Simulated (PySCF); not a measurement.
Gas-phase reaction: 3 InCH3 + 2 H → 3 InH + C3H8

Method: PySCF energies plus ideal-gas RRHO corrections (1 bar). † marks an energy on the PBE0/def2-TZVP geometry and frequencies; other levels use their own. MP2 and CCSD(T) freeze the core. Open shells (unrestricted): H (multiplicity 2); the rest are closed-shell singlets. In: scalar-relativistic def2 core potential, no spin-orbit coupling. InCH3, InH: computed as isolated molecules; such fragments, hydroxides, amides, oligomers or adducts are transient or little studied in the gas. MP2 isn't extrapolated to the basis-set limit; its ΔH°(298 K) is -385.4 kJ in def2-SVP and -353.2 kJ in def2-TZVPP. CCSD(T) isn't extrapolated to the basis-set limit; its ΔH°(298 K) is -426.9 kJ in def2-SVP and -398.4 kJ in def2-TZVPP. The harmonic model lacks anharmonicity and excited electronic states, which grow with temperature; levels with a mode under 35 cm⁻¹ are left out. Internal rotation in C3H8 is treated as a harmonic vibration of one conformer, which makes the entropy rough.

ΔH° and ΔS° at 298 K: BLYP/def2-TZVP† -407 kJ, -116 J/K; CCSD(T)/def2-SVP† -427 kJ, -116 J/K; CCSD(T)/def2-TZVPP† -398 kJ, -116 J/K; MP2/def2-SVP† -385 kJ, -116 J/K; MP2/def2-TZVPP† -353 kJ, -116 J/K; PBE/def2-SVP -410 kJ, -119 J/K.

With the heat capacities included, give log10 K (1 bar) at 500, 600, 1200, 1400, 1800 K from BLYP/def2-TZVP†, CCSD(T)/def2-SVP†, CCSD(T)/def2-TZVPP†, MP2/def2-SVP†, MP2/def2-TZVPP†, PBE/def2-SVP.


```
T (K)  BLYP/def2-TZVP†  CCSD(T)/def2-SVP†  CCSD(T)/def2-TZVPP†  MP2/def2-SVP†  MP2/def2-TZVPP†  PBE/def2-SVP
-----  ---------------  -----------------  -------------------  -------------  ---------------  ------------
500               36.2               38.3                 35.3           34.0             30.6          36.4
600               29.0               30.7                 28.3           27.1             24.3          29.1
1200              10.7               11.6                 10.4            9.8              8.4          10.8
1400               8.1                8.9                  7.8            7.3              6.1           8.1
1800               4.6                5.2                  4.4            4.0              3.1           4.6
```
